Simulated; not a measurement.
Species: C2H2O2, SMILES `O=C=CO` (charge 0, multiplicity 1).

### Question
Give a relaxed geometry from the program with B3LYP-D3(BJ)/def2-TZVP.

### Answer
This is not unique; one that fits is the end point of this relaxation (other conformers can exist; outside a Z-matrix the atoms follow the SMILES, hydrogens last).
Cartesian coordinates (Å) in one orientation:
```xyz
6

O      2.155    -0.318     0.563
C      1.090    -0.063     0.176
C     -0.111     0.238    -0.279
O     -1.178    -0.628    -0.060
H     -0.230     1.105    -0.916
H     -1.737    -0.262     0.636
```
